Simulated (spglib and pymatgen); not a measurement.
Space group C2/c (No. 15); a = 20.0062 Å, b = 6.4248 Å, c = 5.8886 Å, α = γ = 90.00°, β = 91.55°

| atom | site | symmetry | x | y | z |
|---|---|---|---|---|---|
| Cs | 4e | 2 | 0.0000 | 0.7322 | 0.2500 |
| Sb | 8f | 1 | 0.1659 | 0.2452 | 0.2377 |
| F | 8f | 1 | 0.3715 | 0.4056 | 0.0284 |
| F | 8f | 1 | 0.1520 | 0.5163 | 0.0927 |
| F | 8f | 1 | 0.0688 | 0.2737 | 0.2937 |
| F | 4c | -1 | 0.2500 | 0.2500 | 0.0000 |

Problem. Decompose the zone-centre vibrations into irreducible representations and say which are IR or Raman active.

Solution. Point group 2/m, 20 atoms in the primitive cell, 60 modes. Γ = 13Ag + 14Bg + 16Au + 17Bu. Acoustic: Au + 2Bu. IR active: 15Au + 15Bu. Raman active: 13Ag + 14Bg. Silent: none. (Labels as in phonopy's character tables, standard setting.)

Coordinates from mp-561569 of the Materials Project (computed, not measured). Worked out with spglib and pymatgen to 0.01 Å.
